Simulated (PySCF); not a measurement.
C3H7Se (SMILES [CH2][Se]CC), doublet, geometry from GFN2-xTB; PySCF with CAMB3LYP/6-31G.

Input for PySCF:
```python
from pyscf import gto, scf, dft

mol = gto.Mole()
mol.atom = '''
    C     1.46877991   -0.25432822    0.86543872
    Se    0.41554163   -0.05376735   -0.61628463
    C    -1.18084504    0.70970004    0.26603329
    C    -1.83270670   -0.28399749    1.20658557
    H     2.42848559   -0.71064755    0.70009780
    H     1.39865856    0.49501331    1.63641543
    H    -0.84408946    1.60160783    0.79823436
    H    -1.85627806    1.00627080   -0.53722433
    H    -1.11878517   -0.61767372    1.95705468
    H    -2.67868228    0.18014769    1.71073362
    H    -2.18909363   -1.15487441    0.66002031
'''
mol.basis = '6-31g'
mol.spin = 1
mol.verbose = 4
mol.build()

mf = dft.UKS(mol)
mf.xc = 'camb3lyp'
mf.kernel()
mf.analyze()
```

The log (banner, timings and long lists left out):

```
PySCF version 2.14.0

[INPUT] verbose = 4
[INPUT] num. atoms = 11
[INPUT] num. electrons = 59
[INPUT] charge = 0
[INPUT] spin (= nelec alpha-beta = 2S) = 1
[INPUT] symmetry False subgroup None
[INPUT] Mole.unit = angstrom
[INPUT] Symbol           X                Y                Z      unit          X                Y                Z       unit  Magmom
[...]
nuclear repulsion = 260.814176524378
number of shells = 40
number of NR pGTOs = 184
number of NR cGTOs = 68
basis = 6-31g
ecp = {}

******** <class 'pyscf.dft.uks.UKS'> ********
method = UKS
initial guess = minao
damping factor = 0
level_shift factor = 0
DIIS = <class 'pyscf.scf.diis.CDIIS'>
diis_start_cycle = 1
diis_space = 8
diis_damp = 0
SCF conv_tol = 1e-09
SCF conv_tol_grad = None
SCF max_cycles = 50
direct_scf = True
direct_scf_tol = 1e-13
number electrons alpha = 30  beta = 29
XC library pyscf.dft.libxc version 7.1.2
    S. Lehtola, C. Steigemann, M. J. T. Oliveira, and M. A. L. Marques,  SoftwareX 7, 1–5 (2018)
XC functionals = camb3lyp
    T. Yanai, D. P. Tew, and N. C. Handy,  Chem. Phys. Lett. 393, 51 (2004)
radial grids:
    Treutler-Ahlrichs [JCP 102, 346 (1995); DOI:10.1063/1.469408] (M4) radial grids

becke partition: Becke, JCP 88, 2547 (1988); DOI:10.1063/1.454033
pruning grids: <function nwchem_prune>
grids dens level: 3
symmetrized grids: False
atomic radii adjust function: <function treutler_atomic_radii_adjust>
small_rho_cutoff = 0
Set gradient conv threshold to 3.16228e-05
tot grids = 131440
init E= -2519.04295859163

cycle= 1 E= -2519.64160208339  delta_E= -0.599  |g|= 0.169  |ddm|= 2.15
cycle= 2 E= -2519.65325969504  delta_E= -0.0117  |g|= 0.12  |ddm|= 0.363
cycle= 3 E= -2519.66017441567  delta_E= -0.00691  |g|= 0.021  |ddm|= 0.13
cycle= 4 E= -2519.66071205677  delta_E= -0.000538  |g|= 0.0138  |ddm|= 0.0473
cycle= 5 E= -2519.66087891346  delta_E= -0.000167  |g|= 0.0041  |ddm|= 0.0248
cycle= 6 E= -2519.66093691054  delta_E= -5.8e-05  |g|= 0.00165  |ddm|= 0.0198
cycle= 7 E= -2519.66094419015  delta_E= -7.28e-06  |g|= 0.000692  |ddm|= 0.00788
cycle= 8 E= -2519.6609447293  delta_E= -5.39e-07  |g|= 0.000193  |ddm|= 0.00196
cycle= 9 E= -2519.66094478374  delta_E= -5.44e-08  |g|= 5.39e-05  |ddm|= 0.000704
cycle= 10 E= -2519.6609447898  delta_E= -6.06e-09  |g|= 2.72e-05  |ddm|= 0.000243
cycle= 11 E= -2519.66094479066  delta_E= -8.63e-10  |g|= 1.36e-05  |ddm|= 7.55e-05
Extra cycle  E= -2519.66094479085  delta_E= -1.86e-10  |g|= 1.23e-05  |ddm|= 4.49e-05
[...]
converged SCF energy = -2519.66094479085  <S^2> = 0.75426952  2S+1 = 2.004265
Total Energy =                       -2519.660944790849044
[...]
spin_pop of  2 C 1s       -0.00000
spin_pop of  2 C 2s        0.00072
spin_pop of  2 C 3s        0.00002
spin_pop of  2 C 2px       0.00003
spin_pop of  2 C 2py      -0.00058
spin_pop of  2 C 2pz       0.00086
spin_pop of  2 C 3px       0.00013
spin_pop of  2 C 3py       0.00042
spin_pop of  2 C 3pz      -0.00004
spin_pop of  3 C 1s       -0.00000
spin_pop of  3 C 2s        0.00018
spin_pop of  3 C 3s        0.00000
spin_pop of  3 C 2px       0.00019
spin_pop of  3 C 2py       0.00176
spin_pop of  3 C 2pz       0.00676
spin_pop of  3 C 3px      -0.00003
spin_pop of  3 C 3py       0.00001
spin_pop of  3 C 3pz       0.00011
spin_pop of  4 H 1s       -0.02533
spin_pop of  4 H 2s        0.00027
spin_pop of  5 H 1s       -0.01950
spin_pop of  5 H 2s        0.00023
spin_pop of  6 H 1s        0.00122
spin_pop of  6 H 2s        0.00006
spin_pop of  7 H 1s       -0.00071
spin_pop of  7 H 2s        0.00002
spin_pop of  8 H 1s       -0.00064
spin_pop of  8 H 2s        0.00059
spin_pop of  9 H 1s        0.00034
spin_pop of  9 H 2s        0.00002
spin_pop of  10 H 1s       -0.00042
spin_pop of  10 H 2s        0.00006
 ** Mulliken Spin Density (per atom)  **
spin density of  0 C =      0.88690
spin density of  1 Se =      0.14637
spin density of  2 C =      0.00155
spin density of  3 C =      0.00897
spin density of  4 H =     -0.02506
spin density of  5 H =     -0.01927
spin density of  6 H =      0.00128
spin density of  7 H =     -0.00069
spin density of  8 H =     -0.00006
spin density of  9 H =      0.00036
spin density of  10 H =     -0.00036
 ** Mulliken pop alpha/beta on meta-lowdin orthogonal AOs **
 ** Mulliken pop       alpha | beta **
In total            30.00000 | 29.00000
 ** Mulliken atomic charges   ( Nelec_alpha | Nelec_beta ) **
charge of  0C =     -0.45170  (     3.66930      2.78240 )
charge of  1Se =      0.21464  (    16.96586     16.81950 )
charge of  2C =     -0.27316  (     3.13736      3.13580 )
charge of  3C =     -0.31908  (     3.16403      3.15505 )
charge of  4H =      0.13062  (     0.42216      0.44722 )
charge of  5H =      0.11764  (     0.43155      0.45082 )
charge of  6H =      0.11502  (     0.44313      0.44185 )
charge of  7H =      0.12342  (     0.43795      0.43863 )
charge of  8H =      0.11624  (     0.44185      0.44191 )
charge of  9H =      0.11161  (     0.44437      0.44401 )
charge of  10H =      0.11475  (     0.44245      0.44280 )
Dipole moment(X, Y, Z, Debye): -0.84279,  0.89252,  0.86753
```
